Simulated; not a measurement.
# Stack of Zr2NO2 MXene under honeycomb BP, upper layer turned by 180° in a perpendicular field

Wanted: the out-of-plane response of the stack of Zr2NO2 MXene under honeycomb BP, upper layer turned by 180°. A positive field points along +c.

Method: plane-wave DFT, PBE-D3(BJ), built-in PAW.

## Step 1: The starting structure

The cell holds 7 atoms: 2 O, 2 Zr, 1 N, 1 P and 1 B. Cell: a = 3.214 Å, b = 3.214 Å, c = 47.175 Å, α = 90.0°, β = 90.0°, γ = 120.0°. Regions: layer 1: Zr2NO2 MXene, 5 atoms (2 O, 2 Zr and 1 N); layer 2: honeycomb BP, 2 atoms (1 P and 1 B). Vacuum lies along c.

## Step 2: Relaxation

The starting cell is a guess, so the in-plane lattice and the atoms are relaxed first, with the slab cut off from its images along the normal.

input.yaml

```yaml
crystal:
  lattice:
    - [3.21375, 0.0, 0.0]
    - [-1.606875, 2.7831891414, 0.0]
    - [0.0, 0.0, 47.1746026401]
  atoms:
    - { symbol: O, position: [0.3333333333, 0.6666666667, 0.4144179051] }
    - { symbol: Zr, position: [0.6666666667, 0.3333333333, 0.4407617739], spin: 1.0 }
    - { symbol: "N", position: [0.0, 0.0, 0.4676732836] }
    - { symbol: Zr, position: [0.3333333333, 0.6666666667, 0.4945847933], spin: 1.0 }
    - { symbol: O, position: [0.6666666667, 0.3333333333, 0.5209286621] }
    - { symbol: P, position: [0.6666666667, 0.3333333333, 0.5855820949] }
    - { symbol: B, position: [0.0, 0.0, 0.5855820949] }
  periodic: [true, true, false]
magnetization:
  spin_polarized: true
kpoints:
  mp_grid: { grid: [12, 12, 1] }
hamiltonian:
  xc: pbe
  dispersion: d3bj
scf:
  occupations: { method: fermi_dirac, width: 0.05 }
  convergence: { dr2_threshold: 1.0e-09 }
relax:
  f_tol: 0.004
  max_steps: 90
  cell: {}
output:
  write_potential: true
  write_density: true
  volumetric_format: npy
```

The run is started by

```sh
dft run input.yaml --threads 4 --pin off --max-ram 6144MiB --backend cpu --events-out ev --progress --plain --runs-dir out
```

Numbers of over 12 decimals in the logs are rounded to 6 here.

Output:

```text
Warning: relax.cell: scf.convergence.dr2_threshold = 1e-9 eV is looser than the 2.14269582458e-10 eV advised for a relaxation that steers and ends on the stress (1e-10 eV for each atom of the cell: 7, times the square of relax.cell.stress_2d_tol = 0.05 N/m over 18.1 Å (the atoms' height at the walk's start and 5 Å past either face), 2.766e-2 GPa, over a crystal's default 0.05). What an SCF threshold leaves in a stress goes as its square root, and in the free energy as the threshold itself, and one threshold admits the most on a small cell: [figures from the program's tests cut] Set scf.convergence.dr2_threshold to 2.14269582458e-10 eV or tighter. [rest of the remark cut]
Engine: dft, x86_64-unknown-linux-gnu
Pseudopotentials: kind: paw
Pseudopotential: O, paw, valence charge 6, recommended cutoff 420 eV (normal), O.paw
Pseudopotential: Zr, paw, valence charge 12, recommended cutoff 420 eV (normal), Zr.paw
Pseudopotential: N, paw, valence charge 5, recommended cutoff 420 eV (normal), N.paw
Pseudopotential: P, paw, valence charge 5, recommended cutoff 420 eV (normal), P.paw
Pseudopotential: B, paw, valence charge 3, recommended cutoff 420 eV (normal), B.paw
Functional definition: PBE
  parameter kappa = 0.804
  parameter beta = 0.066725
  exchange = pbe_x(kappa = kappa, mu = beta*pi^2/3)
  correlation = pbe_c(beta = beta)
Crystal: 7 atoms, lattice volume = 421.952 Å³
Basis set: ecut = 420 eV, 8377 PW (Γ), exchange–correlation on 48×48×640 points (8 copies of the dense FFT grid, shifted against one another)
Bands: 33, of which v1, the nominal top of the filled ones, is band 25 counted from 1 (24 counted from 0)
Symmetry: 6 space group operations
Space group: P3m1 (ITA 156), of the structure as read, at distance tolerance 7.5e-5 Å
Magnetic group: BNS 156.49 (UNI 1279), of the structure as read, at distance tolerance 7.5e-5 Å
k-points: 19 of 144 (time reversal used)
Non-local potential: O, projectors of the file, l = 0: 2, l = 1: 2, l = 2: 1
Non-local potential: Zr, projectors of the file, l = 0: 3, l = 1: 2, l = 2: 2, l = 3: 2
Non-local potential: N, projectors of the file, l = 0: 2, l = 1: 2, l = 2: 1
Non-local potential: P, projectors of the file, l = 0: 2, l = 1: 2, l = 2: 2
Non-local potential: B, projectors of the file, l = 0: 2, l = 1: 2, l = 2: 1
PAW form: soft (Blöchl's): semilocal exchange-correlation on the pseudo side does not see the compensation charge
PAW one-centre angular grid: O, 110 points (default); XC on 64 Gauss nodes
PAW one-centre angular grid: Zr, 590 points (default); XC on 64 Gauss nodes
PAW one-centre angular grid: N, 110 points (default); XC on 64 Gauss nodes
PAW one-centre angular grid: P, 110 points (default); XC on 64 Gauss nodes
PAW one-centre angular grid: B, 110 points (default); XC on 64 Gauss nodes
Starting moments: Σ|m| = 2 μB on 2 of 7 sites
Initial wavefunctions: pseudopotential atomic-orbital guess
Functional: x = pbe(κ = 0.804, μ = 0.219515), c = pbe(β = 0.066725)
SCF iter   1: F=—  HF=-10812.229224 eV  |F-HF|=—  |Δ(HF+E_count)|=         —  Δρ=3.48e-2 (↑3.48e-2 ↓3.40e-2)  dr2=3.03e1  dr2_m=1.85e-1  M=0.480 μB ∫|m|=0.647 μB  β_m=0.30  ethr=3.10e-3  ⟨swp⟩=13.9  Hψ=9751  notcnv=0
Mixer restart at iter 1: flushing history
preconditioner: auto → LDOS  [metal: Δε(μ)=0.038 eV  Ē_g=11.304 eV  σ=0.050 eV  W_gap=0.19  n_scr=28 (ndim 8)  ℏωp=10.4 eV  f_vac=0.744  D(μ)=2.26/eV (n_scr^D=14)]
spin=Collinear: LDOS preconditioning applied to the charge; magnetization (m = ρ↑ − ρ↓) channel mixes plain (no charge-response kernel on spin).
SCF iter   2: F=—  HF=-10807.304091 eV  |F-HF|=—  |Δ(HF+E_count)|=    4.93e0  Δρ=1.47e-2 (↑1.47e-2 ↓1.38e-2)  dr2=5.64e0  dr2_m=1.02e-1  M=0.365 μB ∫|m|=0.563 μB  β_m=0.39  ethr=3.10e-3  ⟨swp⟩=4.8  Hψ=3657  notcnv=0  defer=98
SCF iter   3: F=—  HF=-10806.454374 eV  |F-HF|=—  |Δ(HF+E_count)|=   8.50e-1  Δρ=5.91e-3 (↑5.91e-3 ↓5.80e-3)  dr2=4.27e-1  dr2_m=2.78e-2  M=0.309 μB ∫|m|=0.447 μB  β_m=0.53  ethr=3.10e-3  ⟨swp⟩=3.8  Hψ=3115  notcnv=0  defer=84
SCF iter   4: F=—  HF=-10806.515322 eV  |F-HF|=—  |Δ(HF+E_count)|=   6.09e-2  Δρ=2.03e-3 (↑2.03e-3 ↓1.55e-3)  dr2=4.63e-2  dr2_m=5.84e-3  M=0.186 μB ∫|m|=0.261 μB  β_m=0.60  ethr=8.72e-4  ⟨swp⟩=3.0  Hψ=2430  notcnv=0  defer=85
SCF iter   5: F=—  HF=-10806.540472 eV  |F-HF|=—  |Δ(HF+E_count)|=         —  Δρ=1.33e-3 (↑1.33e-3 ↓1.07e-3)  dr2=1.44e-2  dr2_m=4.36e-3  M=0.085 μB ∫|m|=0.132 μB  β_m=0.60  ethr=9.45e-5  ⟨swp⟩=3.0  Hψ=2660  notcnv=0  defer=88
SCF iter   6: F=—  HF=-10806.542898 eV  |F-HF|=—  |Δ(HF+E_count)|=   2.43e-3  Δρ=7.28e-4 (↑7.28e-4 ↓6.05e-4)  dr2=6.53e-3  dr2_m=1.43e-3  M=0.057 μB ∫|m|=0.089 μB  β_m=0.80  ethr=2.93e-5  ⟨swp⟩=2.5  Hψ=2105  notcnv=0  defer=88
SCF iter   7: F=—  HF=-10806.544969 eV  |F-HF|=—  |Δ(HF+E_count)|=   2.07e-3  Δρ=1.75e-4 (↑1.75e-4 ↓1.41e-4)  dr2=6.10e-4  dr2_m=5.62e-5  M=0.015 μB ∫|m|=0.021 μB  β_m=0.69  ethr=1.33e-5  ⟨swp⟩=3.3  Hψ=2634  notcnv=0  defer=86
SCF iter   8: F=—  HF=-10806.544941 eV  |F-HF|=—  |Δ(HF+E_count)|=   2.82e-5  Δρ=7.87e-5 (↑7.44e-5 ↓7.87e-5)  dr2=3.52e-5  dr2_m=1.98e-5  M=0.009 μB ∫|m|=0.013 μB  β_m=0.84  ethr=1.24e-6  ⟨swp⟩=3.3  Hψ=2388  notcnv=0  defer=86
SCF iter   9: F=—  HF=-10806.544991 eV  |F-HF|=—  |Δ(HF+E_count)|=   5.02e-5  Δρ=3.04e-5 (↑2.76e-5 ↓3.04e-5)  dr2=1.46e-5  dr2_m=2.47e-6  M=0.003 μB ∫|m|=0.005 μB  β_m=0.86  ethr=7.18e-8  ⟨swp⟩=3.3  Hψ=2860  notcnv=0  defer=86
SCF iter  10: F=—  HF=-10806.544997 eV  |F-HF|=—  |Δ(HF+E_count)|=   5.62e-6  Δρ=1.16e-5 (↑1.16e-5 ↓7.72e-6)  dr2=8.82e-7  dr2_m=2.07e-7  M=0.001 μB ∫|m|=0.001 μB  β_m=0.87  ethr=2.99e-8  ⟨swp⟩=3.1  Hψ=2451  notcnv=0  defer=86
SCF iter  11: F=—  HF=-10806.544997 eV  |F-HF|=—  |Δ(HF+E_count)|=   5.55e-7  Δρ=5.53e-6 (↑3.00e-6 ↓5.53e-6)  dr2=1.48e-7  dr2_m=3.65e-8  M=0.000 μB ∫|m|=0.001 μB  β_m=0.84  ethr=1.80e-9  ⟨swp⟩=3.6  Hψ=2912  notcnv=0  defer=86
SCF iter  12: F=—  HF=-10806.544998 eV  |F-HF|=—  |Δ(HF+E_count)|=   1.04e-7  Δρ=1.59e-6 (↑1.59e-6 ↓1.15e-6)  dr2=8.80e-9  dr2_m=5.99e-9  M=0.000 μB ∫|m|=0.000 μB  β_m=0.88  ethr=3.03e-10  ⟨swp⟩=3.2  Hψ=2656  notcnv=0  defer=86
SCF iter  13: F=—  HF=-10806.544998 eV  |F-HF|=—  |Δ(HF+E_count)|=   7.20e-8  Δρ=4.63e-7 (↑4.63e-7 ↓3.92e-7)  dr2=7.65e-10  dr2_m=5.76e-10  M=0.000 μB ∫|m|=0.000 μB  β_m=0.94  ethr=1.79e-11  ⟨swp⟩=3.8  Hψ=3111  notcnv=0  defer=86
SCF iter  14: F=—  HF=-10806.544998 eV  |F-HF|=—  |Δ(HF+E_count)|=   1.16e-9  Δρ=1.70e-7 (↑1.16e-7 ↓1.70e-7)  dr2=2.99e-10  dr2_m=2.05e-11  M=0.000 μB ∫|m|=0.000 μB  β_m=0.83  ethr=1.56e-12  ⟨swp⟩=3.4  Hψ=2918  notcnv=0  defer=86
[...]
relax step   9: F+E_penalty+E_count = -10807.45125987 eV  Δ(F+E_penalty+E_count) = -1.994e-3 eV  max|allowed force component| = 6.918e-4 eV/Å  Δτ_max = 0.0000 Å  P = +0.054 N/m  Ω = 425.608 Å³  fix = [c, alpha, beta]  reactions: c +0.000 N/m  stress off target by 5.43e-2 N/m on what of the cell is left free  SCF on the basis re-selected at this cell (its energy is not comparable with the rows above)  (5 SCF iters)
relax step  10: F+E_penalty+E_count = -10807.45120996 eV  Δ(F+E_penalty+E_count) = +4.991e-5 eV  max|allowed force component| = 7.993e-3 eV/Å  Δτ_max = 0.0010 Å  P = +0.018 N/m  Ω = 425.703 Å³  energy of the carried Pulay correction = -5.066e-5 eV  fix = [c, alpha, beta]  reactions: c +0.000 N/m  (7 SCF iters, accepted)
relax step  11: F+E_penalty+E_count = -10807.45121442 eV  Δ(F+E_penalty+E_count) = -4.460e-6 eV  max|allowed force component| = 2.166e-4 eV/Å  Δτ_max = 0.0004 Å  P = +0.001 N/m  Ω = 425.700 Å³  energy of the carried Pulay correction = -4.904e-5 eV  fix = [c, alpha, beta]  reactions: c +0.000 N/m  (6 SCF iters, accepted)
iter 1 solved again at ethr=8.81e-8 eV; its pass at ethr=3.10e-3 eV (dr2=4.32e-5 eV) is discarded
SCF iter   1: F=—  HF=-10807.451245 eV  |F-HF|=—  |Δ(HF+E_count)|=         —  Δρ=3.70e-6 (↑3.70e-6 ↓3.70e-6)  dr2=6.13e-9  dr2_m=2.27e-13  M=0.000 μB ∫|m|=0.000 μB  β_m=0.65  ethr=8.81e-8  ⟨swp⟩=7.4  Hψ=16610  notcnv=0
eigensolver tolerance schedule: the retry pair's looser diagonalisation over-reported the residual by 7040.58 of it (diagonalisation noise at 0.25 of the residual, at the tolerance the schedule requests for it); recorded, not acted on — ethr = c·dr2/N_el stays at c = 1.0e-1
spin=Collinear: LDOS preconditioning applied to the charge; magnetization (m = ρ↑ − ρ↓) channel mixes plain (no charge-response kernel on spin).
SCF iter   2: F=—  HF=-10807.451244 eV  |F-HF|=—  |Δ(HF+E_count)|=   9.82e-7  Δρ=1.32e-6 (↑1.32e-6 ↓1.32e-6)  dr2=2.09e-9  dr2_m=6.81e-14  M=0.000 μB ∫|m|=0.000 μB  β_m=0.53  ethr=1.25e-11  ⟨swp⟩=6.1  Hψ=5222  notcnv=0
SCF iter   3: F=—  HF=-10807.451260 eV  |F-HF|=—  |Δ(HF+E_count)|=   1.65e-5  Δρ=6.14e-7 (↑6.14e-7 ↓6.14e-7)  dr2=3.25e-10  dr2_m=2.81e-14  M=0.000 μB ∫|m|=0.000 μB  β_m=0.54  ethr=4.26e-12  ⟨swp⟩=3.8  Hψ=2292  notcnv=0
SCF iter   4: F=-10807.451270 eV  HF=-10807.451269 eV  |F-HF|=5.71e-7  |Δ(HF+E_count)|=   8.60e-6  Δρ=8.76e-8 (↑8.76e-8 ↓8.72e-8)  dr2=5.11e-11  dr2_m=7.10e-15  M=0.000 μB ∫|m|=0.000 μB  ethr=1.00e-12  ⟨swp⟩=16.0  Hψ=11109  notcnv=0
the starting moments were not kept: the SCF closed with an absolute magnetisation of 3.6e-7 μB, where they sum to 2 μB in size (2 sites). That is at most 0.1 of that sum. Measured as dr2_m measures the in/out step, that magnetisation stands 1.0e-14 eV from none, at or under the dr2_threshold of 1.0e-9 eV: it is no larger than a step whose dr2_m would equal this threshold.
SCF 12 converged in 4 iterations: F = -10807.451270 eV  dr2 = 5.11e-11
relax step  12: F+E_penalty+E_count = -10807.45126951 eV  Δ(F+E_penalty+E_count) = -5.509e-5 eV  max|allowed force component| = 2.201e-4 eV/Å  Δτ_max = 0.0000 Å  P = +0.001 N/m  Ω = 425.700 Å³  fix = [c, alpha, beta]  reactions: c +0.000 N/m  stress off target by 1.09e-3 N/m on what of the cell is left free  SCF on the basis re-selected at this cell (its energy is not comparable with the rows above)  (4 SCF iters)
basis re-selected at this cell: Δ(F+E_penalty+E_count) = -5.509e-5 eV, ΔP = +0.000 N/m vs the last step (what re-selecting the basis moved, of the pressure what is left beyond the Pulay correction that the steps carried, after the strain that the cell walked since its last selection, with what the two solves' SCF thresholds leave and, on support functions, any second-order correction that the steps lacked; it is no m [...]
WARN: The output density's exchange-correlation potential varies sharply where the density is thin. Do not read a vacuum level from v_tot or v_xc, or from such a field of the output density. On a cell that repeats whose density bears no net charge and no dipole along the vacuum's axis use v_es (v_loc + v_h of the components); under efield.dipole_correction with no amplitude use v_es + v_field, which holds any externa [...]
SCF converged after 4 iterations
Magnetization: 0.0000 μB (24.5000 up, 24.5000 down)
Absolute magnetization: 0.0000 μB (∫|ρ↑−ρ↓|, with the PAW one-centre terms)
Spin contamination: 0.0000 ħ² per cell (⟨S²⟩ above its minimum at these occupations)
Per-site moments (μB) at R_I (Å): [(1.464310838755593e-8, 0.870001), (4.959303872771979e-8, 0.870001), (-2.00731171575492e-8, 0.949916), (4.92054778220085e-8, 0.869553), (2.4442400010109662e-8, 0.869553), (-1.713865122347991e-9, 0.768769), (1.5904237606615652e-9, 0.768769)]
Free energy (F): -10807.451270 eV
Harris-Foulkes:  -10807.451269 eV  (|F-HF|=5.71e-7)
Internal energy: -10807.431166 eV  (E = F + TS)
E sigma→0 (E₀):  -10807.441218 eV
Entropy (-TS):   -0.020104 eV (-2.872 meV/atom)
Fermi energy:    -4.831966 eV
--- Per-component energies (eV) ---
  E_band       = -1022.768943
  E_kinetic    = 1272.413096
  E_local      = -215267.831637  (includes V_loc(G=0)·N_el)
  E_nonlocal   = 340.885899
  E_hartree    = 106820.211887
  E_xc         = -628.386940
  E_vxc        = -750.249947  (∫ρ·V_xc dr)
  E_paw        = -6997.209042  (= ΣΔE_a)
  E_vpaw       = -258.416612  (= ΣTr[D̂ρ^β])
  E_aug_tail   = 0.005060  (compensation charges beyond the density's cutoff)
  E_ewald      = 103654.039164
  E_disp       = -1.558654  (pairwise vdW)
  E_smearing   = -0.020104  (= −TS)
  E_closure    = 0.000000  (closes the sum)
  Σ components = -10807.451270   (vs F -10807.451270, Δ=0.00e0)
--- Forces (eV/Å), atoms counted from 1 ---
  atom   1  O     -0.00000000    -0.00000000    -0.00002900
  atom   2  Zr     0.00000000    -0.00000000     0.00003949
  atom   3  N      0.00000000    -0.00000000    -0.00007430
  atom   4  Zr    -0.00000000     0.00000000    -0.00014839
  atom   5  O      0.00000000     0.00000000     0.00018545
  atom   6  P      0.00000000    -0.00000000    -0.00018994
  atom   7  B      0.00000000    -0.00000000     0.00022063
  max |Σ_I F_I| component: 3.95e-6 eV/Å
--- 2D stress c σ (N/m, compression-positive) ---
        0.001093       0.000000      -0.000000
       -0.000000       0.001093       0.000000
       -0.000000       0.000000       0.000000
  P = ½ c Tr σ = 0.0011 N/m
--- Band table (eV; the first three rows and the last of 38) ---
  k-point 0 ↑: bands = [... 21 lower, -7.9162, -6.8032, -6.8032, -4.3443, -4.3443, -4.0425, -2.7477, -2.7477, ... 4 higher]
  k-point 1 ↑: bands = [... 21 lower, -8.0689, -7.3394, -7.0045, -4.4346, -4.1236, -4.0177, -2.7047, -2.6018, ... 4 higher]
  k-point 2 ↑: bands = [... 21 lower, -8.3787, -8.0425, -7.4700, -4.8256, -3.6920, -3.6384, -2.4910, -2.3991, ... 4 higher]
  k-point 18 ↓: bands = [... 21 lower, -9.0109, -8.9872, -5.0959, -4.2476, -3.9263, -3.3128, -3.2855, -2.2592, ... 4 higher]
  the weakly bound empty levels are not read free of the cell's end (no_gap_told)
--- Relaxed structure (10 steps of the walk, 10 accepted, 2 SCFs on fresh bases) ---
  F+E_penalty+E_count = -10807.45126951 eV   max|allowed force component| = 2.201e-4 eV/Å   (the final SCF, on the basis selected at the relaxed cell)
  cell:  # Å, volume = 425.7001 Å³
    - [3.227992, 0, 0]
    - [-1.613996, 2.795523, 0]
    - [0, 0, 47.1746026401]
  atoms:
    - { symbol: O, position: [0.333333, 0.666667, 0.417466] }
    - { symbol: Zr, position: [0.666667, 0.333333, 0.438397] }
    - { symbol: N, position: [1.3605937078788612e-17, 7.401486830888229e-17, 0.467077] }
    - { symbol: Zr, position: [0.333333, 0.666667, 0.495751] }
    - { symbol: O, position: [0.666667, 0.333333, 0.516632] }
    - { symbol: P, position: [0.666667, 0.333333, 0.587112] }
    - { symbol: B, position: [1.7572975118439498e-17, 7.401486830888231e-17, 0.587094] }
```

It took 2.3 min on 4 threads of Intel Xeon Platinum 8488C (Sapphire Rapids), shared host; peak memory 1.1 GiB.

Step by step:

| step | energy less that of the first step (eV) | largest force component (eV/Å) | volume (Å³) |
| --- | --- | --- | --- |
| 1 | 0.0000 | 4.7501 | 421.95 |
| 2 | -0.6778 | 2.8938 | 424.98 |
| 3 | -0.8889 | 0.2201 | 429.48 |
| 4 | -0.8999 | 0.1520 | 426.55 |
| 5 | -0.9033 | 0.0453 | 426.33 |
| 6 | -0.9039 | 0.0159 | 426.12 |
| 7 | -0.9043 | 0.0045 | 425.53 |
| 8 | -0.9043 | 0.0004 | 425.61 |
| 9* | -0.9063 | 0.0007 | 425.61 |
| 10 | -0.9062 | 0.0080 | 425.70 |
| 11 | -0.9062 | 0.0002 | 425.70 |
| 12* | -0.9063 | 0.0002 | 425.70 |

Relaxation steps marked * repeat the geometry before them on a plane-wave basis chosen anew for their cell, so energy and pressure can jump there.

The run keeps the 6 symmetry operations that it works with, so distortions that break them were not tested.

| cell as run | before | after | change |
| --- | --- | --- | --- |
| a (Å) | 3.214 | 3.228 | +0.4 % |
| b (Å) | 3.214 | 3.228 | +0.4 % |

The atoms that moved most (Å, along periodic axes as changes of fractional coordinates times the final cell, across vacuum about the mean position):

| atom | dx | dy | dz | length |
| --- | --- | --- | --- | --- |
| O5 | 0.000 | 0.000 | -0.203 | 0.203 |
| O1 | 0.000 | 0.000 | 0.144 | 0.144 |
| Zr2 | 0.000 | 0.000 | -0.112 | 0.112 |
| P6 | 0.000 | 0.000 | 0.072 | 0.072 |
| B7 | 0.000 | 0.000 | 0.071 | 0.071 |
| Zr4 | 0.000 | 0.000 | 0.055 | 0.055 |
| N3 | 0.000 | 0.000 | -0.028 | 0.028 |

Numbers from this step:

| Item | Value |
| --- | --- |
| energy at zero smearing | -10807.4412 eV |

The lattice constant a goes from 3.214 to 3.228 Å.

[end of part 1 of 4]

[Logs are printed without paths, hosts, clocks, repeated set-up lines and the standing remarks that a program may print on its own settings, such as how far it seeks lower states.]

[Hosts, paths, dates, database ids (printed as entryN), source tags and the programs' standing remarks are cut or masked in the printed files.]

[Maps of the electrostatic potential energy from the program leave out the sawtooth potential of an applied field or a dipole correction, so their vacuum need not be flat; planar profiles and work functions include it.]
